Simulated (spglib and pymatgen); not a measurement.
Space group P-62m (No. 189); a = b = 8.2274 Å, c = 4.1420 Å, α = β = 90.00°, γ = 120.00°

```tsv
atom	site	symmetry	x	y	z
Dy	3f	m2m	0.0000	0.2344	0.0000
Dy	3g	m2m	0.3991	0.3991	0.5000
Fe	1b	-62m	0.0000	0.0000	0.5000
Sb	2c	-6..	0.3333	0.6667	0.0000
```

All Dy atoms are moved by 0.15 Å along [001], the rest is kept.

Which space group has the crystal after this change?

Trigonal, point group 3m (order 6, from 12), Pearson symbol hP9. Geometry alone; nothing is said of energy. Sites in one of the equivalent settings:

Space group P31m (No. 157); a = b = 8.227 Å, c = 4.142 Å, α = β = 90.00°, γ = 120.00°

```csv
atom,site,symmetry,x,y,z
Dy,3c,..m,0.7656,0.7656,0.0362
Dy,3c,..m,0.3991,0.3991,0.5362
Fe,1a,3.m,0.0000,0.0000,0.5000
Sb,2b,3..,0.3333,0.6667,0.0000
```

Structure: Materials Project mp-4189, relaxed with DFT. (spglib and pymatgen; tolerance 0.01 Å.)
